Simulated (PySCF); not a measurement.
Gas-phase reaction: ZrO₂ + H₂ + 2 Cl = ZrCl₂(OH)₂

Energies from PySCF, thermal terms from the rigid-rotor harmonic-oscillator model, ideal gas at 1 bar. S°(298 K) at PBE0/def2-TZVP differs from the NASA 1993 table for ZrO₂ (-6 J/mol/K); whether the harmonic model or the table's entry is off was not settled. † marks an energy on the PBE0/def2-TZVP geometry and frequencies. MP2 and CCSD(T) freeze the core. Open shells (unrestricted): Cl (multiplicity 2, electronic degeneracy 6); the rest are closed-shell singlets. Spin-orbit splitting is ignored; it lowers the true energy and changes the entropy of Cl. B3LYP is the form with VWN-RPA correlation. Zr: scalar-relativistic def2 core potential, no spin-orbit coupling. ZrCl₂(OH)₂: computed as isolated molecules; such fragments, hydroxides, amides, oligomers or adducts are transient or little studied in the gas. MP2 isn't extrapolated to the basis-set limit; its ΔH°(298 K) is -1048.3 kJ in def2-SVP and -1070.7 kJ in def2-TZVPP. CCSD(T) isn't extrapolated to the basis-set limit; its ΔH°(298 K) is -1073.5 kJ in def2-SVP and -1087.1 kJ in def2-TZVPP. The harmonic model lacks anharmonicity and excited electronic states, which grow with temperature; levels with a mode under 35 cm⁻¹ are left out. Soft modes under 120 cm⁻¹ make the harmonic entropy rough for ZrCl₂(OH)₂. Warning, large T1 diagnostic: ZrO₂ (CCSD(T)/def2-SVP†).

| level | ΔE electronic, kJ | ΔH°(298 K), kJ | ΔS°(298 K), J/K | ΔG°(600 K), kJ |
|---|---|---|---|---|
| B3LYP/def2-TZVP† | -1087 | -1061 | -343 | -856 |
| CCSD(T)/def2-SVP† | -1099 | -1074 | -343 | -869 |
| HF/def2-TZVP† | -1093 | -1068 | -343 | -863 |
| MP2/def2-TZVPP† | -1096 | -1071 | -343 | -866 |
| PBE0/def2-SVP† | -1160 | -1134 | -343 | -930 |
| LDA/def2-TZVP† | -1238 | -1212 | -343 | -1008 |
| ωB97M-V/def2-TZVP† | -1155 | -1130 | -343 | -925 |
ΔH° is lowest at LDA/def2-TZVP† and highest at B3LYP/def2-TZVP†. No reference value is set beside these.
